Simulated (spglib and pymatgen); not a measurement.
## Ta₃Co₃C in Fd-3m

Space group Fd-3m, origin choice 1 (No. 227); a = b = c = 11.3078 Å, α = β = γ = 90.00°

```csv
atom,site,symmetry,x,y,z
Ta,48f,2.mm,0.0000,0.0000,0.3016
Co,16c,.-3m,0.1250,0.1250,0.1250
Co,32e,.3m,0.3288,0.3288,0.3288
C,16d,.-3m,0.6250,0.6250,0.6250
```

Q: Decompose the zone-centre vibrations into irreducible representations and say which are IR or Raman active.

A: Point group m-3m, 28 atoms in the primitive cell, 84 modes. Γ = 2A1g + 2Eg + 3T1g + 5T2g + 4A2u + 4Eu + 9T1u + 5T2u. Acoustic: T1u. IR active: 8T1u. Raman active: 2A1g + 2Eg + 5T2g. Silent: 3T1g + 4A2u + 4Eu + 5T2u. (Labels as in phonopy's character tables, standard setting.)

Coordinates from mp-17158 of the Materials Project (computed, not measured). (spglib and pymatgen; tolerance 0.01 Å.)
